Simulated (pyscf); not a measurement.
PySCF, gas phase, ωB97X-D3(BJ)/def2-SVP geometries.

Q: Estimate the classical barrier height and the reaction energy of HO–SnH(OH)–OH + silanol (HO–SiH₃) → HO–Sn(OH)(OH)–OH + silane (SiH₄) at ωB97M-D3(BJ)/def2-TZVP. The step runs on the singlet surface, breaks H–Sn, O–Si and forms O–Sn, H–Si; take the separated reactants as zero.

A: ΔE‡ = 25.0 kcal/mol, ΔE = +14.9 kcal/mol. Zero-point energy shifts the barrier by +1.9 kcal/mol. It is a four-centre exchange, with an imaginary mode of 298i cm⁻¹. On the reactant side the descent ends in an adduct with a O–Sn contact (not fully relaxed), 10.2 kcal/mol under the separated species and 30.9 kcal/mol under the saddle at ωB97X-D3(BJ)/def2-TZVP. What is counted as formed (O–Sn) is already present as a longer contact in the reactant adduct; forming that adduct is a step of its own. At ωB97X-D3(BJ)/def2-TZVP the barrier from the zero used here is 20.8 kcal/mol. This is the saddle that the search found; another between the same sides may lie lower. Elements past Kr carry the def2 core potentials, without spin-orbit coupling.
